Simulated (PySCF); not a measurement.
Gas-phase reaction: WO3 + 3 F2 ⇌ WOF4 + 2 FO

Method: PySCF energies plus ideal-gas RRHO corrections (1 bar). † marks an energy on the PBE0/def2-TZVP geometry and frequencies. CCSD(T) freezes the core. Open shells (unrestricted): FO (multiplicity 2); the rest are closed-shell singlets. Spin-orbit splitting is ignored; it lowers the true energy and changes the entropy of FO. B3LYP is the form with VWN-RPA correlation. W: scalar-relativistic def2 core potential, no spin-orbit coupling. CCSD(T) isn't extrapolated to the basis-set limit. Warning, large T1 diagnostic: WO3, WOF4 (CCSD(T)/def2-SVP†).

CCSD(T)/def2-SVP† gives ΔH°(298 K) = -872 kJ.

Question: What do B3LYP/def2-TZVP†, PBE0/def2-QZVP†, ωB97M-V/def2-TZVP† give?

Answer: B3LYP/def2-TZVP†: -904 kJ; PBE0/def2-QZVP†: -931 kJ; ωB97M-V/def2-TZVP†: -926 kJ. For scale, ΔH°(298 K) is -872 kJ at this level, -926 kJ at ωB97M-V/def2-TZVP†, and runs from -1201 to -803 kJ over the 18 levels computed.
